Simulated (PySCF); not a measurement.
Computed shifts of a molecule C4H10Se, KT2/pcSseg-1 (PySCF), GIAO, gas phase, equivalent atoms averaged, in ppm (number of nuclei): ¹³C: 35.0 (1), 32.6 (1), 21.2 (1), 17.5 (1). ¹H: 3.28 (1), 2.98 (1), 2.63 (1), 2.56 (1), 1.65 (6). References: ¹³C against TMS (σ = 185.1 ppm); ⁷⁷Se against Me2Se (σ = 1692.1 ppm); ¹H against TMS (σ = 31.47 ppm), references at their B3LYP-D3(BJ)/def2-TZVP geometries, non-relativistic. Geometry optimised at B3LYP-D3(BJ)/def2-SVP. One conformer was computed; it need not be the lowest.

Which molecule gave these data?
A. CCCC[SeH]
B. C[Se]C(C)C
C. CC[Se]CC
D. CC(C)C[SeH]

C, CC[Se]CC
